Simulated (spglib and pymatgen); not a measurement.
Space group Fm-3m (No. 225); a = b = c = 9.938 Å, α = β = γ = 90.00°

```json
[
 {"atom": "Rb", "site": "4b", "symmetry": "m-3m", "x": "0.5000", "y": "0.5000", "z": "0.5000"},
 {"atom": "Rb", "site": "8c", "symmetry": "-43m", "x": "0.2500", "y": "0.2500", "z": "0.2500"},
 {"atom": "Ce", "site": "4a", "symmetry": "m-3m", "x": "0.0000", "y": "0.0000", "z": "0.0000"},
 {"atom": "F", "site": "24e", "symmetry": "4m.m", "x": "0.0000", "y": "0.0000", "z": "0.2303"}
]
```

### Question
With the formal charges Rb +1, Ce +3, F -1, give the electrostatic site potentials and the Ewald energy per formula unit.

### Answer
Ewald energy -81.27 eV per Rb3CeF6 (-7841 kJ/mol). Potentials: Rb (4b) -10.96 V, Rb (8c) -7.78 V, Ce (4a) -25.37 V, F (24e) 9.99 V (zero of potential: the cell average). This is the point-charge term alone, without repulsion, polarisation or covalency.

Structure: Materials Project mp-1078913, relaxed with DFT. (spglib and pymatgen; tolerance 0.01 Å.)
